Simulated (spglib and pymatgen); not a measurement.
Nb4CrSi3 structure problem

```
CELL_PARAMETERS angstrom
     -4.97279     4.97279     2.47503
      4.97279    -4.97279     2.47503
      4.97279     4.97279    -2.47503
ATOMIC_POSITIONS crystal
  Nb 0.08053 0.22067 0.30120
  Nb 0.91947 0.77933 0.69880
  Nb 0.22067 0.91947 0.14014
  Nb 0.77933 0.08053 0.85986
  Nb 0.41947 0.72067 0.14014
  Nb 0.58053 0.27933 0.85986
  Nb 0.27933 0.41947 0.69880
  Nb 0.72067 0.58053 0.30120
  Cr 0.75000 0.25000 0.50000
  Cr 0.25000 0.75000 0.50000
  Si 0.15396 0.65396 0.80792
  Si 0.84604 0.34604 0.19208
  Si 0.65396 0.84604 0.50000
  Si 0.34604 0.15396 0.50000
  Si 0.75000 0.75000 0.00000
  Si 0.25000 0.25000 0.00000
```

**Question.** Give the reciprocal lattice vectors (with 2π) and the volume of the Brillouin zone.

**Answer.** rows in 1/Å:
```
0.0000  0.6318  1.2693
0.6318  0.0000  1.2693
0.6318  0.6318  0.0000
```

Zone volume 1.013 Å⁻³.

**Question.** Reduce the Γ-centred 8×8×8 Monkhorst–Pack mesh by symmetry and time reversal: how many points are left?

**Answer.** 59 of 512.

Structure: Materials Project mp-1189988, relaxed with DFT. By spglib and pymatgen, symprec 0.01 Å.
